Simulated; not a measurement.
**CuSn2 (built on the sites of a database entry of Zr2Cu): relaxing the cell for a phonon run**

Task: relax CuSn2 (built on the sites of a database entry of Zr2Cu) tightly.

Calculated with an electronic-structure code; DFT PBEsol, scalar-relativistic, plane waves, PAW.

Most raw output is cut from this account.

The structure was built from a prototype and need not be the compound's stable phase.

### 1. The starting structure

The structure is tetragonal, space group I4/mmm (No. 139). Conventional cell: a = 2.797 Å, b = 2.797 Å, c = 9.712 Å, α = 90.00°, β = 90.00°, γ = 90.00°. Sn has 4 Cu at 2.52 Å and 8 Sn at 2.64 to 2.80 Å nearest. Cu has 8 Sn at 2.52 Å and 4 Cu at 2.80 Å nearest. Farther neighbours are not listed.

### 2. A coarse first look

First a cheap look: the gap decides the mesh and the occupations, the pressure tells how far the cell has to move.

input.yaml

```yaml
crystal:
  lattice:
    - [-1.39838, 1.39838, 4.85603]
    - [1.39838, -1.39838, 4.85603]
    - [1.39838, 1.39838, -4.85603]
  atoms:
    - { symbol: Sn, position: [0.34, 0.34, 0.0] }
    - { symbol: Sn, position: [0.66, 0.66, 0.0] }
    - { symbol: Cu, position: [0.0, 0.0, 0.0] }
kpoints:
  mp_grid: { grid: [8, 8, 8] }
hamiltonian:
  xc: pbesol
scf:
  occupations: { method: gaussian, width: 0.1 }
output:
  forces: true
  stress: true
  eigenvalues: true
```

Run with:

```console
$ dft run input.yaml --threads 8 --pin off --max-ram 14336MiB --backend cpu --events-out ev --progress --plain --runs-dir out
```

Elapsed: 1.1 s, on 8 threads of Arm Neoverse V2, shared host; peak memory 0.42 GiB.

This step gave:

- pressure: 119.6 GPa
- volume per atom: 12.66 Å³
- gap on the k-mesh: 0 eV

The coarse mesh shows no gap and a pressure of 119.6 GPa.

### 3. Coarse relaxation

The start is far from rest, so a relaxation with loose tolerances brings it close first.

Changes to input.yaml since step 2:

```diff
@@ -10,3 +10,3 @@
 kpoints:
-  mp_grid: { grid: [8, 8, 8] }
+  mp_grid: { grid: [10, 10, 10] }
 hamiltonian:
@@ -19 +19,6 @@
   eigenvalues: true
+relax:
+  adjacent_minimum: "off"
+  f_tol: 0.05
+  max_steps: 80
+  cell: { stress_tol: 0.5 }
```

It took 13 s on 8 threads; peak memory 0.54 GiB.

Relaxation path:

| step | energy less that of the first step (eV) | largest force component (eV/Å) | pressure (GPa) | volume (Å³) |
| --- | --- | --- | --- | --- |
| 1 | 0.0000 | 4.3505 | 120.17 | 37.98 |
| 2 | -3.3506 | 0.9214 | 60.99 | 43.44 |
| 3 | -4.7987 | 0.4198 | 31.70 | 48.44 |
| 4 | -5.5311 | 0.2662 | 11.88 | 53.86 |
| 5 | -5.7004 | 0.2205 | 1.47 | 57.77 |
| 6 | -5.7104 | 0.1377 | 0.59 | 58.10 |
| 7 | -5.7133 | 0.0112 | 0.09 | 58.36 |
| 8* | -5.8845 | 0.0280 | 4.93 | 58.36 |
| 9 | -5.9441 | 0.0124 | 1.19 | 61.17 |
| 10 | -5.9644 | 0.0825 | -0.14 | 62.74 |
| 11 | -5.9727 | 0.0243 | -0.07 | 62.62 |
| 12 | -5.9760 | 0.0004 | 0.02 | 62.61 |
| 13* | -5.9782 | 0.0001 | 0.01 | 62.61 |

Relaxation steps marked * repeat the geometry before them on a plane-wave basis chosen anew for their cell, so energy and pressure can jump there.

The run keeps the 16 symmetry operations that it works with, so distortions that break them were not tested.

| cell as run | before | after | change |
| --- | --- | --- | --- |
| a (Å) | 5.243 | 6.689 | +27.6 % |
| b (Å) | 5.243 | 6.689 | +27.6 % |
| c (Å) | 5.243 | 6.689 | +27.6 % |
| α (°) | 149.06 | 152.76 | +2.5 % |
| β (°) | 149.06 | 152.76 | +2.5 % |
| γ (°) | 44.32 | 38.91 | -12.2 % |
| volume (Å³/atom) | 12.66 | 20.87 | +64.8 % |

The atoms that moved most (Å, as changes of fractional coordinates times the final cell):

| atom | dx | dy | dz | length |
| --- | --- | --- | --- | --- |
| Sn1 | 0.000 | 0.000 | 0.258 | 0.258 |
| Sn2 | 0.000 | 0.000 | -0.258 | 0.258 |

The relaxed structure:

```cif
data_structure
_symmetry_space_group_name_H-M 'P 1'
_symmetry_Int_Tables_number 1
_cell_length_a 6.6890
_cell_length_b 6.6890
_cell_length_c 6.6890
_cell_angle_alpha 152.756
_cell_angle_beta 152.756
_cell_angle_gamma 38.910
_cell_volume 62.61
loop_
_atom_site_label
_atom_site_type_symbol
_atom_site_fract_x
_atom_site_fract_y
_atom_site_fract_z
_atom_site_occupancy
Sn1 Sn 0.36045 0.36045 0.00000 1
Sn2 Sn 0.63955 0.63955 0.00000 1
Cu3 Cu 0.00000 0.00000 0.00000 1
```

This step gave:

```yaml
pressure: 0.01205 GPa
volume_per_atom: 20.87 Å³
```

In this step the volume went from 12.66 to 20.87 Å³/atom.

### 4. Bringing the structure to rest

Harmonic phonons are second derivatives at a point where the forces vanish, and they are wanted at zero stress, so atoms and cell are relaxed first.

input.yaml

```yaml
crystal:
  lattice:
    - [-1.5753420433, 1.5753420433, 6.307032732]
    - [1.5753420433, -1.5753420433, 6.307032732]
    - [1.5753420433, 1.5753420433, -6.307032732]
  atoms:
    - { symbol: Sn, position: [0.3604477025, 0.3604477025, 0.0] }
    - { symbol: Sn, position: [0.6395522975, 0.6395522975, 0.0] }
    - { symbol: Cu, position: [0.0, 0.0, 0.0] }
kpoints:
  mp_grid: { grid: [16, 16, 16] }
hamiltonian:
  xc: pbesol
scf:
  occupations: { method: gaussian, width: 0.1 }
output:
  forces: true
  stress: true
  eigenvalues: true
  write_density: true
  write_potential: true
  elf: true
  volumetric_format: npy
relax:
  adjacent_minimum: "off"
  f_tol: 0.005
  max_steps: 80
  cell: { stress_tol: 0.05 }
```

Elapsed: 25 s, on 8 threads; peak memory 0.84 GiB; 3.1 min of CPU time.

Step by step:

| step | energy less that of the first step (eV) | largest force component (eV/Å) | pressure (GPa) | volume (Å³) |
| --- | --- | --- | --- | --- |
| 1 | 0.0000 | 0.0332 | -0.15 | 62.61 |
| 2 | -0.0002 | 0.0314 | 0.00 | 62.72 |
| 3 | -0.0005 | 0.0050 | 0.03 | 62.61 |
| 4 | -0.0004 | 0.0030 | -0.05 | 62.68 |
| 5 | -0.0005 | 0.0010 | 0.03 | 62.61 |
| 6* | -0.0005 | 0.0010 | 0.03 | 62.61 |

Relaxation steps marked * repeat the geometry before them on a plane-wave basis chosen anew for their cell, so energy and pressure can jump there.

The run keeps the 16 symmetry operations that it works with, so distortions that break them were not tested.

| conventional cell, symmetrised | before | after | change |
| --- | --- | --- | --- |
| a (Å) | 3.151 | 3.143 | -0.2 % |
| b (Å) | 3.151 | 3.143 | -0.2 % |
| c (Å) | 12.614 | 12.674 | +0.5 % |
| volume (Å³/atom) | 20.87 | 20.87 | -0.0 % |

The relaxed structure:

```cif
data_structure
_symmetry_space_group_name_H-M 'P 1'
_symmetry_Int_Tables_number 1
_cell_length_a 6.7157
_cell_length_b 6.7157
_cell_length_c 6.7157
_cell_angle_alpha 152.933
_cell_angle_beta 152.933
_cell_angle_gamma 38.653
_cell_volume 62.61
loop_
_atom_site_label
_atom_site_type_symbol
_atom_site_fract_x
_atom_site_fract_y
_atom_site_fract_z
_atom_site_occupancy
Sn1 Sn 0.36113 0.36113 0.00000 1
Sn2 Sn 0.63887 0.63887 0.00000 1
Cu3 Cu 0.00000 0.00000 0.00000 1
```

Numbers from this step:

```yaml
pressure: 0.02860 GPa
```

Electrostatic potential energy in the ab plane of the cell as run, not the conventional one, at fractional z = 0.000, with atoms of Sn and Cu within 0.2 Å of it. With pseudopotentials it is smooth inside the atoms' cores, unlike the true potential.

Ten even steps from '_' (-35 eV) to '@' (39 eV), each cell a mean:
```
____..++**************************==__
______--++****++++++****************==
==::..::++****++======++**************
**++====++****++--======++************
******++******++==++##**==++**********
****************++==%%@@%%==++********
****++++**********==++@@@@%%==++******
**++======++******++==**@@@@**==++****
****==--======******++==++%%##====****
****++==++**====++****++====++====++**
****++==++@@@@++==++******++==--==++**
******++==##@@@@++==********++++++++**
********++==%%@@@@====****************
**********++==##@@**==++**************
************++==++++====******++++++**
**************++====--==++**++==::--++
==**************++++====++****==..__..
__==******************++******++::____
____==**************************==____
```
Columns run along a (6.7 Å; values clipped at the 3rd and 97th percentile), rows up along b (6.7 Å). Atoms in or near the plane, at fractional coordinates: Sn at (0.36, 0.36), Sn at (0.64, 0.64), Cu at (0.00, 0.00).

Valence density in the ab plane of the cell as run, not the conventional one, at fractional z = 0.000, with atoms of Sn and Cu within 0.2 Å of it. It is the smooth field of the valence electrons, not physical close to the nuclei.

Ten steps, logarithmic in the rise over the least value, from '_' (0 e/Å³) to '@' (47 e/Å³), each cell a mean:
```
@@%%++..__________________________::**
**##**::____________________________::
::====--..____........________________
__..::::..____..::----::..____________
________________..==++++--..__________
________________..--++****--..________
__________________..==**##**--..______
____......__________::==****++::______
____..::--::..________::==++++--..____
____..::====--..________..--==--..____
______..==****==::________....::..____
______..::++##**==..__________....____
________..--**##**--..________________
__________..--++**==::________________
____________..::====--..______....____
______________....::::..______::--::..
::________________......______::==**++
**::__________________________..==##%%
@@**::__________________________::**@@
```
Columns run along a (6.7 Å), rows up along b (6.7 Å). Atoms in or near the plane, at fractional coordinates: Sn at (0.36, 0.36), Sn at (0.64, 0.64), Cu at (0.00, 0.00).

ELF in the ab plane of the cell as run, not the conventional one, at fractional z = 0.000, with atoms of Sn and Cu within 0.2 Å of it. It is the smooth field of the valence electrons, not physical close to the nuclei.

Ten even steps from '0' (0.00) to '9' (0.79), each cell a mean:
```
9832333443322222225
4642234444432111222
2332234344444211122
2222223333344421112
3322223332113442112
3433323333000344212
3443333333200035422
3443333333310014432
3443333332332013443
3443212332233223444
3344200133333333444
3244310013333333344
3124430002333333443
3112443101333222333
3211244322333322223
2211124443333322222
2221112444444422343
4222212234444432268
9422323333333332249
```
Columns run along a (6.7 Å), rows up along b (6.7 Å). Atoms in or near the plane, at fractional coordinates: Sn at (0.36, 0.36), Sn at (0.64, 0.64), Cu at (0.00, 0.00).

In this step the volume went from 20.87 to 20.87 Å³/atom.

### 5. Relaxing to small forces for the phonons

Phonons need a cell at rest on their own settings, so the relaxation is repeated with tight tolerances on forces and stress on the k mesh and occupations of the first response run.

input.yaml

```yaml
crystal:
  lattice:
    - [-1.5715738005, 1.5715738005, 6.3372380141]
    - [1.5715738005, -1.5715738005, 6.3372380141]
    - [1.5715738005, 1.5715738005, -6.3372380141]
  atoms:
    - { symbol: Sn, position: [0.3611337021, 0.3611337021, 0.0] }
    - { symbol: Sn, position: [0.6388662979, 0.6388662979, 0.0] }
    - { symbol: Cu, position: [0.0, 0.0, 0.0] }
kpoints:
  mp_grid: { grid: [16, 16, 16] }
hamiltonian:
  xc: pbesol
scf:
  occupations: { method: methfessel_paxton, width: 0.15 }
output:
  forces: true
  stress: true
  eigenvalues: true
relax:
  adjacent_minimum: "off"
  f_tol: 0.001
  max_steps: 60
  cell: { stress_tol: 0.01 }
```

It took 14 s on 8 threads; peak memory 0.83 GiB; 1.8 min of CPU time.

Little changed from the start: no atom moved by 0.005 Å and no cell edge by 0.1 %.

This step gave:

* pressure: -0.004782 GPa
* volume per atom: 20.88 Å³

The largest force component left is 0.51 meV/Å and the pressure is -0.005 GPa, within the tolerances set. The cell now holds 20.88 Å³/atom.

### 6. What came out

```
space group after relaxation (within 0.01 Å) : I4/mmm
lattice constant a                           : 3.143 Å
lattice constant b                           : 3.143 Å
lattice constant c                           : 12.683 Å
volume per atom                              : 20.9 Å³
```

What this shows: The largest force component left is 0.51 meV/Å and the pressure is -0.005 GPa, within the tolerances set. The cell now holds 20.88 Å³/atom. The relaxation keeps the symmetry of its start, so it says nothing on stability against lower symmetry. The runs are without spin polarisation, although the cell has an odd electron count. Spin-orbit coupling is left out, which can matter for the heavy elements here. The starting cell was built on a prototype and not taken from a measurement, so the phase need not exist.

[Logs are printed without paths, hosts, clocks, repeated set-up lines and the standing remarks that a program may print on its own settings, such as how far it seeks lower states.]

[Hosts, paths, dates, database ids (printed as entryN), source tags and the programs' standing remarks are cut or masked in the printed files.]
